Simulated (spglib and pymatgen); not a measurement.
```cif
data_La8S24Y8
_chemical_formula_sum 'La8 Y8 S24'
_space_group_name_H-M_alt 'P21/m'
_space_group_IT_number 11
_space_group_name_Hall '-P 2yb'
_cell_length_a 11.13396
_cell_length_b 4.02574
_cell_length_c 21.76026
_cell_angle_alpha 90.000
_cell_angle_beta 101.290
_cell_angle_gamma 90.000
loop_
_atom_site_label
_atom_site_type_symbol
_atom_site_symmetry_multiplicity
_atom_site_Wyckoff_symbol
_atom_site_fract_x
_atom_site_fract_y
_atom_site_fract_z
_atom_site_occupancy
La1 La 2 e 0.30200 0.25000 0.23360 1
La2 La 2 e 0.90840 0.25000 0.13600 1
La3 La 2 e 0.69080 0.25000 0.26680 1
La4 La 2 e 0.19990 0.75000 0.53690 1
Y1 Y 2 e 0.55310 0.25000 0.58350 1
Y2 Y 2 e 0.02960 0.75000 0.35040 1
Y3 Y 2 e 0.17970 0.75000 0.04640 1
Y4 Y 2 e 0.52270 0.75000 0.08760 1
S1 S 2 e 0.08620 0.25000 0.96360 1
S2 S 2 e 0.20540 0.25000 0.63500 1
S3 S 2 e 0.25460 0.75000 0.32360 1
S4 S 2 e 0.63630 0.25000 0.03550 1
S5 S 2 e 0.49340 0.75000 0.22050 1
S6 S 2 e 0.25190 0.25000 0.82670 1
S7 S 2 e 0.12460 0.75000 0.16330 1
S8 S 2 e 0.35610 0.25000 0.48630 1
S9 S 2 e 0.05770 0.25000 0.44370 1
S10 S 2 e 0.96230 0.25000 0.27040 1
S11 S 2 e 0.54670 0.25000 0.36580 1
S12 S 2 e 0.34240 0.25000 0.09870 1
```

Task: Which lines does a powder of this crystal give with Cu Kα radiation (λ = 1.54184 Å)?

Result: Simulated powder pattern, Cu Kα, λ = 1.54184 Å (kinematic, ideal powder, no thermal factors, no anomalous dispersion; the 30 strongest lines at most, above 1 %, up to 2θ = 90°):

| 2θ (°) | I/Imax (%) | hkl |
|---|---|---|
| 23.55 | 32 | (110) |
| 24.24 | 100 | (-3 0 2) |
| 24.46 | 26 | (-1 1 2)+(300) |
| 24.76 | 85 | (-1 0 6) |
| 25.42 | 34 | (013) |
| 25.53 | 80 | (204) |
| 25.95 | 21 | (-1 1 3) |
| 27.53 | 20 | (210) |
| 28.34 | 37 | (211) |
| 30.53 | 22 | (015)+(-1 1 5) |
| 31.65 | 21 | (213) |
| 32.38 | 21 | (304) |
| 32.70 | 62 | (-2 1 5)+(115) |
| 32.83 | 31 | (-3 1 1) |
| 33.62 | 46 | (016) |
| 35.46 | 31 | (312) |
| 35.83 | 23 | (116) |
| 36.71 | 58 | (-3 1 5) |
| 39.21 | 22 | (117) |
| 39.41 | 21 | (-4 1 2) |
| 39.54 | 22 | (314) |
| 42.50 | 33 | (-4 0 8) |
| 43.92 | 26 | (502) |
| 44.34 | 22 | (019) |
| 44.84 | 21 | (1 0 10) |
| 45.04 | 67 | (020) |
| 46.78 | 25 | (-5 1 1) |
| 51.80 | 26 | (-3 2 2) |
| 52.07 | 23 | (-1 2 6) |
| 52.48 | 23 | (224) |

Coordinates from mp-1200447 of the Materials Project (computed, not measured). Worked out with spglib and pymatgen to 0.01 Å.
